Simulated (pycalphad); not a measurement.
Computed with pycalphad from the COST 507 light-alloy database (1999), at 1 atm. These are 1990s assessments: newer ones move some temperatures and phases. Amounts are mole fractions of atoms.

Problem. Give the equilibrium state of Al-2.793Li-4.229Cu (wt.%) at 625 K.

Solution. 
```
T = 625.00 K, P = 101325 Pa, N = 1 mol of atoms
G = -25814 J/mol, H = 4372 J/mol, S = 48.30 J/(mol K)  (SER reference)
chemical potentials (J/mol): Al -21528, Li -53286, Cu -81594
phase             fraction      x(Al)      x(Li)      x(Cu)
FCC_A1              0.8431     0.9381     0.0617   0.000224
ALCULI_T2           0.1528     0.5700     0.3200     0.1100
ALLI                0.0041     0.5335     0.4665       none
```

Problem. Give the equilibrium state of Al-2.793Li-4.229Cu (wt.%) at 900 K.

Solution. 
```
T = 900.00 K, P = 101325 Pa, N = 1 mol of atoms
G = -41117 J/mol, H = 19351 J/mol, S = 67.19 J/(mol K)  (SER reference)
chemical potentials (J/mol): Al -36515, Li -70539, Cu -101492
phase             fraction      x(Al)      x(Li)      x(Cu)
LIQUID              0.5265     0.8442     0.1250     0.0308
FCC_A1              0.4735     0.9202     0.0781     0.0017
```

Database names, with the compositions (at.%) that they take in these runs: ALCULI_T2: Al 57 Li 32 Cu 11; ALLI: Al 53 Li 47. FCC_A1 is fcc. An entry "none" or "no" means that the model of the phase leaves that element out.
